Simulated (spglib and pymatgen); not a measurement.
```cif
data_B48Gd4
_chemical_formula_sum 'Gd4 B48'
_space_group_name_H-M_alt 'Fm-3m'
_space_group_IT_number 225
_space_group_name_Hall '-F 4 2 3'
_cell_length_a 7.51093
_cell_length_b 7.51093
_cell_length_c 7.51093
_cell_angle_alpha 90.000
_cell_angle_beta 90.000
_cell_angle_gamma 90.000
loop_
_atom_site_label
_atom_site_type_symbol
_atom_site_symmetry_multiplicity
_atom_site_Wyckoff_symbol
_atom_site_fract_x
_atom_site_fract_y
_atom_site_fract_z
_atom_site_occupancy
Gd1 Gd 4 a 0.00000 0.00000 0.00000 1
B1 B 48 i 0.16878 0.16878 0.50000 1
```

Task: List the strongest reflections for Cu Kα radiation (λ = 1.54184 Å).

Result: Simulated powder pattern, Cu Kα, λ = 1.54184 Å (kinematic, ideal powder, no thermal factors, no anomalous dispersion; the 30 strongest lines at most, above 1 %, up to 2θ = 90°):

```json
[
 {"2θ (°)": "20.48", "d (Å)": "4.336", "I/Imax (%)": "90", "hkl": "(111)"},
 {"2θ (°)": "23.69", "d (Å)": "3.755", "I/Imax (%)": "71", "hkl": "(200)"},
 {"2θ (°)": "33.75", "d (Å)": "2.656", "I/Imax (%)": "42", "hkl": "(220)"},
 {"2θ (°)": "39.80", "d (Å)": "2.265", "I/Imax (%)": "100", "hkl": "(311)"},
 {"2θ (°)": "41.65", "d (Å)": "2.168", "I/Imax (%)": "30", "hkl": "(222)"},
 {"2θ (°)": "48.48", "d (Å)": "1.878", "I/Imax (%)": "11", "hkl": "(400)"},
 {"2θ (°)": "53.15", "d (Å)": "1.723", "I/Imax (%)": "33", "hkl": "(331)"},
 {"2θ (°)": "54.65", "d (Å)": "1.679", "I/Imax (%)": "23", "hkl": "(420)"},
 {"2θ (°)": "60.37", "d (Å)": "1.533", "I/Imax (%)": "28", "hkl": "(422)"},
 {"2θ (°)": "64.46", "d (Å)": "1.445", "I/Imax (%)": "15", "hkl": "(511)+(333)"},
 {"2θ (°)": "70.99", "d (Å)": "1.328", "I/Imax (%)": "5.4", "hkl": "(440)"},
 {"2θ (°)": "74.78", "d (Å)": "1.270", "I/Imax (%)": "30", "hkl": "(531)"},
 {"2θ (°)": "76.03", "d (Å)": "1.252", "I/Imax (%)": "21", "hkl": "(442)+(600)"},
 {"2θ (°)": "80.96", "d (Å)": "1.188", "I/Imax (%)": "9.6", "hkl": "(620)"},
 {"2θ (°)": "84.61", "d (Å)": "1.145", "I/Imax (%)": "9.2", "hkl": "(533)"},
 {"2θ (°)": "85.82", "d (Å)": "1.132", "I/Imax (%)": "6.5", "hkl": "(622)"}
]
```

The structure is the DFT-relaxed one (GGA, GGA+U or r2SCAN) of Materials Project entry mp-1006223. Analysis: spglib and pymatgen, 0.01 Å.
